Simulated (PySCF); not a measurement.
Gas-phase reaction: GeHCl₃ → GeHCl + 2 Cl

Energies from PySCF (xtb for GFN2), thermal terms from the rigid-rotor harmonic-oscillator model, ideal gas at 1 bar. † marks an energy on the PBE0/def2-TZVP geometry and frequencies; other levels use their own. 6-31G* has spherical d functions here. Open shells (unrestricted): Cl (multiplicity 2, electronic degeneracy 6); the rest are closed-shell singlets. GFN2 has no spin-polarisation term. Spin-orbit splitting is ignored; it lowers the true energy and changes the entropy of Cl. Ge: all electrons, no relativistic terms. GeHCl: computed as isolated molecules; such fragments, hydroxides, amides, oligomers or adducts are transient or little studied in the gas. The harmonic model lacks anharmonicity and excited electronic states, which grow with temperature; levels with a mode under 35 cm⁻¹ are left out.

ΔH° and ΔS° at 298 K: BLYP/def2-TZVP† 588 kJ, 271 J/K; GFN2-xTB 583 kJ, 264 J/K; HF/6-31G* 469 kJ, 274 J/K; M06-2X/def2-TZVP† 681 kJ, 271 J/K.

Problem. With the heat capacities included, give log10 K (1 bar) at 600, 1000, 1800, 2000, 2500 K from BLYP/def2-TZVP†, GFN2-xTB, HF/6-31G*, M06-2X/def2-TZVP†.

Solution. 
```
T (K)  BLYP/def2-TZVP†  GFN2-xTB  HF/6-31G*  M06-2X/def2-TZVP†
-----  ---------------  --------  ---------  -----------------
600              -37.0     -37.0      -26.5              -45.1
1000             -16.6     -16.8      -10.2              -21.5
1800              -3.1      -3.4        0.6               -5.8
2000              -1.4      -1.7        1.9               -3.8
2500               1.6       1.3        4.3               -0.3
```
